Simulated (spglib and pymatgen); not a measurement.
**Cr₃Cu₂SbS₈ in R-3m**

Space group R-3m, hexagonal axes (No. 166); a = b = 7.053 Å, c = 17.802 Å, α = β = 90.00°, γ = 120.00°

```csv
atom,site,symmetry,x,y,z
Cr,9d,.2/m,0.5000,0.5000,0.5000
Cu,6c,3m,0.0000,0.0000,0.3701
Sb,3a,-3m,0.0000,0.0000,0.0000
S,6c,3m,0.0000,0.0000,0.2411
S,18h,.m,0.1616,0.3232,0.0921
```

Question: How many optical modes are there at Γ, of which symmetry, and which show in IR and Raman spectra?

Answer: Point group -3m, 14 atoms in the primitive cell, 42 modes. Γ = 4A1g + A2g + 5Eg + 2A1u + 7A2u + 9Eu. Acoustic: A2u + Eu. IR active: 6A2u + 8Eu. Raman active: 4A1g + 5Eg. Silent: A2g + 2A1u. (Labels as in phonopy's character tables, standard setting.)

Coordinates from mp-1226326 of the Materials Project (computed, not measured). Analysis: spglib and pymatgen, 0.01 Å.
